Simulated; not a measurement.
Consider the energy of the reaction as written. Reaction: 1/4 cell B + 1/2 N2 (gas) → cell A. A negative value means that the right-hand side lies lower.

Cell A: a slab of TiN (rock salt, Fm-3m) cut along (100), 9 atoms, square cell of 3.00 Å (9.0 Å²), symmetry P4mm, 7.6 Å thick under 16 Å of vacuum, in-plane vectors held at the crystal's; planes from bottom to top: TiN × 3 | N | Ti | N, its two faces unlike (dipole correction applied); added, foreign or displaced atoms, above the top plane: N bound to 1 N at 1.38 Å; partly filled levels (a metallic host or states in the gap) with PBE; spin state with PBE: no moments, k-point mesh 10×10×1.
```
CELL_PARAMETERS angstrom
      3.00310     0.00000     0.00000
      0.00000     3.00310     0.00000
      0.00000     0.00000    23.47237
ATOMIC_POSITIONS crystal
  Ti 0.00000 0.00000 0.34458
  N  0.50000 0.50000 0.33668
  N  0.00000 0.00000 0.42978
  Ti 0.50000 0.50000 0.42977
  Ti 0.00000 0.00000 0.51923
  N  0.50000 0.50000 0.52195
  N  0.00000 0.00000 0.60362
  Ti 0.50000 0.50000 0.62324
  N  0.00000 0.00000 0.66255
```

Cell B: a slab of TiN (rock salt, Fm-3m) cut along (100), 32 atoms, square cell of 6.01 Å (36.1 Å²), symmetry P4/nmm, 6.4 Å thick under 16 Å of vacuum, in-plane vectors held at the crystal's; planes from bottom to top: Ti4N4 × 4; all atoms within 0.5 Å of the crystal's sites, so no reconstruction; partly filled levels (a metallic host or states in the gap) with PBE; spin state with PBE: run without spin, k-point mesh 4×4×1.
```xyz
32
Lattice="6.0062 0.0000 0.0000 0.0000 6.0062 0.0000 0.0000 0.0000 22.3705" Properties=species:S:1:pos:R:3 pbc="T T T"
Ti     0.0000     0.0000     8.1378
N      1.5016     1.5016     7.9646
N      0.0000     0.0000    10.0905
Ti     1.5016     1.5016    10.1840
Ti     0.0000     0.0000    12.1865
N      1.5016     1.5016    12.2800
N      0.0000     0.0000    14.4060
Ti     1.5016     1.5016    14.2327
Ti     0.0000     3.0031     8.1378
N      1.5016     4.5047     7.9646
N      0.0000     3.0031    10.0905
Ti     1.5016     4.5047    10.1840
Ti     0.0000     3.0031    12.1865
N      1.5016     4.5047    12.2800
N      0.0000     3.0031    14.4060
Ti     1.5016     4.5047    14.2327
Ti     3.0031     0.0000     8.1378
N      4.5047     1.5016     7.9646
N      3.0031     0.0000    10.0905
Ti     4.5047     1.5016    10.1840
Ti     3.0031     0.0000    12.1865
N      4.5047     1.5016    12.2800
N      3.0031     0.0000    14.4060
Ti     4.5047     1.5016    14.2327
Ti     3.0031     3.0031     8.1378
N      4.5047     4.5047     7.9646
N      3.0031     3.0031    10.0905
Ti     4.5047     4.5047    10.1840
Ti     3.0031     3.0031    12.1865
N      4.5047     4.5047    12.2800
N      3.0031     3.0031    14.4060
Ti     4.5047     4.5047    14.2327
```

Reference: an isolated N2 molecule (singlet) in a box of 11 × 11 × 13 Å.

Computed with an electronic-structure code (plane waves, PAW), the program's default PAW set, cutoff 420 eV, 500 eV for r2SCAN. The structures are at rest with PBE, within the held lattices; other levels are single points on them. Neutral cells; Fermi-Dirac smearing of at most 0.05 eV in the solids, energies taken to zero width. The lattices are those relaxed with PBE, so at other levels the solids can be strained, which adds to the spread. Larger cells are relaxed from a start prepared with the learned potential CHGNet, on a coarser mesh till forces fall under 0.03 eV/Å, which some starts already meet. A dispersion term (D3(BJ), or D4 for r2SCAN) was computed beside these levels and is taken off wherever the name lacks it. Static lattices, no vibrational contributions. No structure search was made; lower ones may exist. Values are for these cell sizes. The cells' k-point meshes differ in density, so the last digit is unsettled. Cell A has symmetry P4mm and got no random move, so less symmetric positions, which may lie lower, weren't tried.

### Question
Give the value at the level r2SCAN.

### Answer
1.52 eV, for 1/4 cell B + 1/2 N2 (gas) → cell A.

### Question
List the value at the remaining levels and say how far they part.

### Answer
```csv
Method,value (eV),less r2SCAN
PBE,1.63,0.11
```

The levels span 0.11 eV, from r2SCAN (1.52) to PBE (1.63).

The program is a code for electronic structure.
